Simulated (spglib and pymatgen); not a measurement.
**Al₂CdS₄: one structure**

```yaml
crystal:
  lattice:
    - [0.00000, 5.13898, 5.13898]
    - [5.13898, 0.00000, 5.13898]
    - [5.13898, 5.13898, 0.00000]
  atoms:
    - { symbol: Al, position: [0.62500, 0.62500, 0.62500] }
    - { symbol: Al, position: [0.12500, 0.62500, 0.62500] }
    - { symbol: Al, position: [0.62500, 0.62500, 0.12500] }
    - { symbol: Al, position: [0.62500, 0.12500, 0.62500] }
    - { symbol: Cd, position: [0.25000, 0.25000, 0.25000] }
    - { symbol: Cd, position: [0.00000, 0.00000, 0.00000] }
    - { symbol: S, position: [0.86053, 0.86053, 0.41841] }
    - { symbol: S, position: [0.38947, 0.83159, 0.38947] }
    - { symbol: S, position: [0.86053, 0.86053, 0.86053] }
    - { symbol: S, position: [0.83159, 0.38947, 0.38947] }
    - { symbol: S, position: [0.86053, 0.41841, 0.86053] }
    - { symbol: S, position: [0.38947, 0.38947, 0.83159] }
    - { symbol: S, position: [0.41841, 0.86053, 0.86053] }
    - { symbol: S, position: [0.38947, 0.38947, 0.38947] }
```

Convert this structure to an XYZ file.


```xyz
14
Lattice="0.0000 5.1390 5.1390 5.1390 0.0000 5.1390 5.1390 5.1390 0.0000" Properties=species:S:1:pos:R:3 pbc="T T T"
Al     6.4237     6.4237     6.4237
Al     6.4237     3.8542     3.8542
Al     3.8542     3.8542     6.4237
Al     3.8542     6.4237     3.8542
Cd     2.5695     2.5695     2.5695
Cd     0.0000     0.0000     0.0000
S      6.5724     6.5724     8.8445
S      6.2750     4.0030     6.2750
S      8.8445     8.8445     8.8445
S      4.0030     6.2750     6.2750
S      6.5724     8.8445     6.5724
S      6.2750     6.2750     4.0030
S      8.8445     6.5724     6.5724
S      4.0030     4.0030     4.0030
```

Structure: Materials Project mp-9993, relaxed with DFT. By spglib and pymatgen, symprec 0.01 Å.
